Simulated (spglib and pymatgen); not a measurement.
**Ca$_{5}$Ir: a form to analyse**

An unreduced description of a crystal follows.

```xyz
24
Lattice="7.6603 0.0000 0.0000 0.0000 0.0000 -6.7858 7.6603 15.7629 6.7858" Properties=species:S:1:pos:R:3 pbc="T T T"
Ca     6.2688    12.8203     5.4972
Ca    11.0637    11.1814     0.9598
Ca     8.8753    14.0681     0.8757
Ca     6.7828     1.6611    -5.6666
Ca     6.2688     9.5425    -1.2886
Ca    10.0990    12.8203     4.5121
Ca     1.9879     3.3000    -1.1292
Ca     2.9527     4.9388     2.1043
Ca     4.1763     6.1866    -1.0451
Ca     6.7828     4.9388     1.1192
Ca     5.8181     3.3000    -2.4331
Ca     2.9527     1.6611    -4.6815
Ca     8.8753     8.2948     0.8757
Ca     7.2336    11.1814     2.2637
Ca     0.3462     0.4133    -2.5172
Ca    10.0990     9.5425    -2.2737
Ca    12.7055    14.0681     2.3478
Ca     4.1763     0.4133    -1.0451
Ca     5.0452     8.2948     2.3478
Ca     8.0065     6.1866    -2.5172
Ir     8.3543     3.3000    -3.7109
Ir     8.5275    11.1814    -0.3180
Ir    12.3576    11.1814     3.5415
Ir     4.5242     3.3000     0.1486
```

**Question.** Find the space group, the conventional cell and the occupied Wyckoff positions.

**Answer.** Orthorhombic, point group mmm, Pearson symbol oP24; the primitive cell holds 24 atoms. Sites, in one of the equivalent choices of origin:

Space group Pnma (No. 62); a = 7.6603 Å, b = 15.7629 Å, c = 6.7858 Å, α = β = γ = 90.00°

```csv
atom,site,symmetry,x,y,z
Ca,4c,.m.,0.0924,0.2500,0.8461
Ca,8d,1,0.1933,0.5669,0.1415
Ca,8d,1,0.4665,0.1460,0.1774
Ir,4c,.m.,0.2613,0.2500,0.4656
```

The structure is the DFT-relaxed one (GGA, GGA+U or r2SCAN) of Materials Project entry mp-570356. Worked out with spglib and pymatgen to 0.01 Å.
